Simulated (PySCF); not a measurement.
Gas-phase reaction: TiF4 + 4 ClF → TiCl4 + 4 F2

Method: PySCF energies (xtb for GFN2) plus ideal-gas RRHO corrections (1 bar). † marks an energy on the PBE0/def2-TZVP geometry and frequencies; other levels use their own. 6-31G* has spherical d functions here. All species are closed-shell singlets. B3LYP is the form with VWN-RPA correlation.

| level | ΔH°(298 K), kJ |
|---|---|
| B3LYP/6-31G* | 1010 |
| B3LYP/def2-TZVP† | [?] |
| BLYP/def2-TZVP† | [?] |
| GFN2-xTB | [?] |
| HF/6-31G* | 1187 |
| M06-2X/def2-TZVP† | 1068 |
| PBE/def2-SVP | 919 |
| PBE/def2-TZVP† | 992 |
| PBE0/def2-QZVP† | [?] |
| PBE0/def2-TZVP | 1024 |
| ωB97X-V/def2-TZVP† | 1050 |

Question: Some entries are withheld; supply them.

Answer: 
- B3LYP/def2-TZVP†, ΔH°(298 K), kJ: 1047
- BLYP/def2-TZVP†, ΔH°(298 K), kJ: 1015
- GFN2-xTB, ΔH°(298 K), kJ: 1213
- PBE0/def2-QZVP†, ΔH°(298 K), kJ: 1048
